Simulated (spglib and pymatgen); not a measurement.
```yaml
crystal:
  lattice:
    - [4.10258, -4.18129, 0.00000]
    - [4.10258, 4.18129, 0.00000]
    - [0.00000, 0.00000, 5.83873]
  atoms:
    - { symbol: Nb, position: [0.00000, 0.00000, 0.99682] }
    - { symbol: Cu, position: [0.00000, 0.50000, 0.98686] }
    - { symbol: Cu, position: [0.50000, 0.00000, 0.98686] }
    - { symbol: Cu, position: [0.00000, 0.00000, 0.50534] }
    - { symbol: Te, position: [0.73443, 0.73443, 0.25966] }
    - { symbol: Te, position: [0.26557, 0.26557, 0.25966] }
    - { symbol: Se, position: [0.75873, 0.24127, 0.75240] }
    - { symbol: Se, position: [0.24127, 0.75873, 0.75240] }
```

Compute the reciprocal basis b1, b2, b3 (a_i·b_j = 2π δ_ij).

rows in 1/Å:
```
 0.7658  -0.7513   0.0000
 0.7658   0.7513   0.0000
 0.0000   0.0000   1.0761
```

Zone volume 1.238 Å⁻³.

Reduce the Γ-centred 8×8×8 Monkhorst–Pack mesh by symmetry and time reversal: how many points are left?

105 of 512.

The structure is the DFT-relaxed one (GGA, GGA+U or r2SCAN) of Materials Project entry mp-1220411. By spglib and pymatgen, symprec 0.01 Å.
